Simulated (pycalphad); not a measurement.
All values are pycalphad results on the COST 507 light-alloy database (1999) (1 atm), not direct measurements. The database dates from 1999; later assessments differ in places, in temperatures and in the compounds included. Phase fractions are per mole of atoms.

Question: Give the equilibrium state of Cr-23.9Cu (at.%) at 1640 K.

Answer: bcc, fraction 0.740, with <0.01 Cu at.%; liquid, fraction 0.260, with 91.8 Cu at.%.

Question: Give the equilibrium state of Cr-23.9Cu (at.%) at 1200 K.

Answer: bcc, fraction 0.760, with <0.01 Cu at.%; fcc, fraction 0.240, with 99.73 Cu at.%.
